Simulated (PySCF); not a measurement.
Gas-phase reaction: CH₂CHF + HF → CF₂ + CH₄

Energies from PySCF (xtb for GFN2), thermal terms from the rigid-rotor harmonic-oscillator model, ideal gas at 1 bar. † marks an energy on the PBE0/def2-TZVP geometry and frequencies; other levels use their own. MP2 and CCSD(T) freeze the core. 6-31G* has spherical d functions here. All species are closed-shell singlets. B3LYP is the form with VWN-RPA correlation. MP2 isn't extrapolated to the basis-set limit; its ΔH°(298 K) is 134.0 kJ in def2-SVP and 156.1 kJ in def2-TZVPP. CCSD(T) isn't extrapolated to the basis-set limit; its ΔH°(298 K) is 118.7 kJ in def2-SVP and 137.5 kJ in def2-TZVPP. The harmonic model lacks anharmonicity and excited electronic states, which grow with temperature; levels with a mode under 35 cm⁻¹ are left out.

```tsv
level	ΔE electronic, kJ	ΔH°(298 K), kJ	ΔS°(298 K), J/K	ΔG°(1600 K), kJ
B3LYP/6-31G*	82	79	1	87
CCSD(T)/def2-SVP†	123	119	1	126
CCSD(T)/def2-TZVPP†	142	138	1	145
GFN2-xTB	167	168	0	179
HF/6-31G*	76	71	2	77
MP2/def2-TZVPP†	160	156	1	163
PBE/def2-TZVP†	137	133	1	140
PBE0/def2-QZVP†	151	147	1	154
PBE0/def2-SVP†	127	123	1	130
r2SCAN/def2-TZVP†	136	132	1	139
ωB97X-V/def2-TZVP†	125	121	1	128
```
ΔH° is lowest at HF/6-31G* and highest at GFN2-xTB. No reference value is set beside these.
